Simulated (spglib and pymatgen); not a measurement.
The cell below is in an arbitrary setting: basis, origin, orientation and order of atoms are not standard.

```
RbAg3Te2
1.0
    5.19404    -2.30183     8.62215
    8.77484    -2.30183     0.00000
    3.58079     4.60366    -8.62215
Ag Rb Te
6 2 4
Cartesian
 13.26475   1.35964  -4.12691
  7.56067  -0.94219   4.10975
 10.01114  -0.94219   2.67381
  9.40170   1.35964  -5.26908
  3.69762  -0.94219   2.96757
  6.95123   1.35964  -3.83315
  6.29588  -0.94219  -0.15451
 10.66649   1.35964  -1.00483
 11.84800   1.35964  -6.59905
 13.88921  -3.24402   5.43971
 12.43243  -0.94219   1.35799
  4.52993   1.35964  -2.51732
```

### Question
What is the symmetry of this crystal? Give space group, standard cell and sites.

### Answer
Monoclinic, point group 2/m, Pearson symbol mS24; the primitive cell holds 12 atoms. Sites, in one of the equivalent choices of origin:

Space group C2/m (No. 12); a = 17.550 Å, b = 4.604 Å, c = 9.336 Å, α = 90.00°, β = 112.55°, γ = 90.00°

```
atom  site  symmetry       x       y       z
----  ----  --------  ------  ------  ------
Rb      4i         m  0.1355  0.0000  0.0493
Ag      4i         m  0.0614  0.0000  0.4114
Ag      4i         m  0.4142  0.0000  0.3773
Ag      4i         m  0.3085  0.0000  0.5439
Te      4i         m  0.2006  0.0000  0.6981
Te      4i         m  0.0210  0.5000  0.2247
```

Structure: Materials Project mp-10481, relaxed with DFT. By spglib and pymatgen, symprec 0.01 Å.
